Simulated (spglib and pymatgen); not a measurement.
Space group Pnma (No. 62); a = 6.718 Å, b = 4.232 Å, c = 7.191 Å, α = 90.00°, β = 90.00°, γ = 90.00°

```tsv
atom	site	symmetry	x	y	z
Tm	4c	.m.	0.0172	0.2500	0.8029
Ga	4c	.m.	0.1781	0.2500	0.4211
Ni	4c	.m.	0.2894	0.2500	0.0935
```

All Tm atoms are moved by 0.15 Å along [111], the rest is kept.

**Question.** Give the symmetry of the changed crystal and its independent sites.

**Answer.** Triclinic, point group 1 (order 1, from 8), Pearson symbol aP12. Geometry alone; nothing is said of energy. Sites in one of the equivalent settings:

Space group P1 (No. 1); a = 4.232 Å, b = 6.718 Å, c = 7.191 Å, α = 90.00°, β = 90.00°, γ = 90.00°

```
atom  site  symmetry       x       y       z
----  ----  --------  ------  ------  ------
Tm      1a         1  0.7360  0.9688  0.1831
Tm      1a         1  0.2360  0.0032  0.7889
Tm      1a         1  0.2360  0.5032  0.6831
Tm      1a         1  0.7360  0.4688  0.2889
Ga      1a         1  0.7500  0.8219  0.5789
Ga      1a         1  0.2500  0.1781  0.4211
Ga      1a         1  0.2500  0.6781  0.0789
Ga      1a         1  0.7500  0.3219  0.9211
Ni      1a         1  0.7500  0.2106  0.5935
Ni      1a         1  0.2500  0.7894  0.4065
Ni      1a         1  0.2500  0.2894  0.0935
Ni      1a         1  0.7500  0.7106  0.9065
```

The structure is the DFT-relaxed one (GGA, GGA+U or r2SCAN) of Materials Project entry mp-1101855. Analysis: spglib and pymatgen, 0.01 Å.
